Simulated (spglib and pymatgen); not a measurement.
Ho3(CuSn)4: a form to analyse

```
Ho3(CuSn)4
1.0
    8.06052    -2.21443     0.00000
    8.06052     2.21443     0.00000
   -2.93108     0.00000     6.24658
Ho Cu Sn
3 4 4
Cartesian
  0.00000   0.00000   0.00000
 12.93426   0.00000   2.26882
  0.25569   0.00000   3.97776
  7.87237   0.00000   6.13745
  5.31758   0.00000   0.10913
  9.81138   0.00000   2.28581
  3.37857   0.00000   3.96077
 10.31756   0.00000   4.93405
  2.87239   0.00000   1.31253
  5.95504   0.00000   4.36992
  7.23490   0.00000   1.87666
```

**Question.** Give the reciprocal lattice vectors (with 2π) and the volume of the Brillouin zone.

**Answer.** rows in 1/Å:
```
 0.3898  -1.4187   0.1829
 0.3898   1.4187   0.1829
 0.0000   0.0000   1.0059
```

Zone volume 1.112 Å⁻³.

**Question.** How many irreducible k-points remain of a Γ-centred 10×10×7 mesh, with time reversal?

**Answer.** 196 of 700.

The structure is the DFT-relaxed one (GGA, GGA+U or r2SCAN) of Materials Project entry mp-1103249. By spglib and pymatgen, symprec 0.01 Å.
